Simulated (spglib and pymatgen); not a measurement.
**Rh₃(PbSe)₂ in R-3m**

Space group R-3m, hexagonal axes (No. 166); a = 5.769 Å, b = 5.769 Å, c = 14.673 Å, α = 90.00°, β = 90.00°, γ = 120.00°

```
atom  site  symmetry       x       y       z
----  ----  --------  ------  ------  ------
Rh      9e      .2/m  0.0000  0.5000  0.0000
Pb      3a       -3m  0.0000  0.0000  0.0000
Pb      3b       -3m  0.0000  0.0000  0.5000
Se      6c        3m  0.0000  0.0000  0.2131
```

Problem. Describe the stacking of atomic layers parallel to (001) and the surface mesh of an ideal cut.

Solution. Surface mesh 5.769 Å × 5.769 Å, angle 120.0°, area 28.82 Å². The stacking repeats (up to a lateral shift) every 4.891 Å. Layers (atoms within 0.1 Å grouped), per mesh:

```csv
layer,height (Å),atoms,gap to next (Å)
1,0.00,Pb Rh3,1.76
2,1.76,Se,0.68
3,2.45,Pb,0.68
4,3.13,Se,1.76
```

The structure is the DFT-relaxed one (GGA, GGA+U or r2SCAN) of Materials Project entry mp-1077854. Worked out with spglib and pymatgen to 0.01 Å.
